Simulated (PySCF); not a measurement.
Gas-phase reaction: 3 InCl₃ + 2 InH → InH₂Cl + 4 InCl₂

Method: PySCF energies plus ideal-gas RRHO corrections (1 bar). † marks an energy on the PBE0/def2-TZVP geometry and frequencies. MP2 freezes the core. Open shells (unrestricted): InCl₂ (multiplicity 2); the rest are closed-shell singlets. In: scalar-relativistic def2 core potential, no spin-orbit coupling. InH, InH₂Cl, InCl₂: computed as isolated molecules; such fragments, hydroxides, amides, oligomers or adducts are transient or little studied in the gas. MP2 isn't extrapolated to the basis-set limit.

ωB97M-V/def2-TZVP† gives ΔH°(298 K) = 159 kJ.

Task: What do PBE0/def2-QZVP†, MP2/def2-SVP†, LDA/def2-TZVP† give?

Result: PBE0/def2-QZVP†: 117 kJ; MP2/def2-SVP†: 168 kJ; LDA/def2-TZVP†: 120 kJ. For scale, ΔH°(298 K) is 159 kJ at this level, 163 kJ at ωB97X-V/def2-TZVP†, and runs from 67 to 187 kJ over the 18 levels computed.
